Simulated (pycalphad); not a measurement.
Computed with pycalphad from the COST 507 light-alloy database (1999), at 1 atm. These are 1990s assessments: newer ones move some temperatures and phases. Phase fractions are per mole of atoms. Diffusion is slow at the low end, where real alloys seldom reach equilibrium.

Task: Give the equilibrium state of W-4.525Ti (wt.%) at 3025 K.

Result: bcc, fraction 0.935, with 3.5 Ti wt.%; liquid, fraction 0.065, with 28.4 Ti wt.%.

Task: Give the equilibrium state of W-4.525Ti (wt.%) at 550 K.

Result: bcc, fraction 0.997, with 4.4 Ti wt.%; hcp, fraction 0.003, with >99.99 Ti wt.%.
